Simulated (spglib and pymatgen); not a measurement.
## Dy₂SeOF₂ in P6₃/m

Space group P6₃/m (No. 176); a = 13.431 Å, b = 13.431 Å, c = 3.742 Å, α = 90.00°, β = 90.00°, γ = 120.00°

```json
[
 {"atom": "Dy", "site": "6h", "symmetry": "m..", "x": "0.6021", "y": "0.1165", "z": "0.2500"},
 {"atom": "Dy", "site": "6h", "symmetry": "m..", "x": "0.2890", "y": "0.0552", "z": "0.2500"},
 {"atom": "Se", "site": "6h", "symmetry": "m..", "x": "0.2809", "y": "0.4873", "z": "0.2500"},
 {"atom": "O", "site": "6h", "symmetry": "m..", "x": "0.0142", "y": "0.4266", "z": "0.2500"},
 {"atom": "F", "site": "6h", "symmetry": "m..", "x": "0.1060", "y": "0.2072", "z": "0.2500"},
 {"atom": "F", "site": "6h", "symmetry": "m..", "x": "0.3142", "y": "0.2475", "z": "0.2500"}
]
```

Problem. Describe the stacking of atomic layers parallel to (001) and the surface mesh of an ideal cut.

Solution. Surface mesh 13.431 Å × 13.431 Å, angle 120.0°, area 156.22 Å². The stacking repeats (up to a lateral shift) every 3.742 Å. Layers (atoms within 0.1 Å grouped), per mesh:

```json
[
 {"layer": "1", "height (Å)": "0.00", "atoms": "Dy6 F6 O3 Se3", "gap to next (Å)": "1.87"},
 {"layer": "2", "height (Å)": "1.87", "atoms": "Dy6 F6 O3 Se3", "gap to next (Å)": "1.87"}
]
```

The structure is the DFT-relaxed one (GGA, GGA+U or r2SCAN) of Materials Project entry mp-1194579. (spglib and pymatgen; tolerance 0.01 Å.)
